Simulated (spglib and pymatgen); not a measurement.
Y(NiB)₂: one structure

Space group C2/c (No. 15); a = 8.381 Å, b = 5.274 Å, c = 6.807 Å, α = 90.00°, β = 126.95°, γ = 90.00°

```json
[
 {"atom": "Y", "site": "4e", "symmetry": "2", "x": "0.0000", "y": "0.1187", "z": "0.2500"},
 {"atom": "Ni", "site": "8f", "symmetry": "1", "x": "0.3752", "y": "0.0947", "z": "0.2999"},
 {"atom": "B", "site": "8f", "symmetry": "1", "x": "0.1709", "y": "0.3264", "z": "0.0263"}
]
```

Which reflections appear in the electron diffraction pattern down [010]?

one of each Friedel pair, out to 0.95 1/Å (kinematic intensities, thin crystal, no double diffraction; above 0.5 % of the strongest):

```csv
hkl,g (1/Å),d (Å),I (%)
200,0.299,3.349,28
2 0 -2,0.304,3.291,7.1
002,0.368,2.720,100
4 0 -2,0.477,2.095,0.9
202,0.597,1.675,77
400,0.597,1.674,7.0
2 0 -4,0.605,1.653,2.0
004,0.735,1.360,31
6 0 -2,0.736,1.359,20
6 0 -4,0.742,1.347,74
4 0 -6,0.884,1.131,21
600,0.896,1.116,11
6 0 -6,0.912,1.097,28
204,0.945,1.058,23
2 0 -6,0.954,1.048,2.3
8 0 -4,0.955,1.047,11
```

Coordinates from mp-1079994 of the Materials Project (computed, not measured). Analysis: spglib and pymatgen, 0.01 Å.
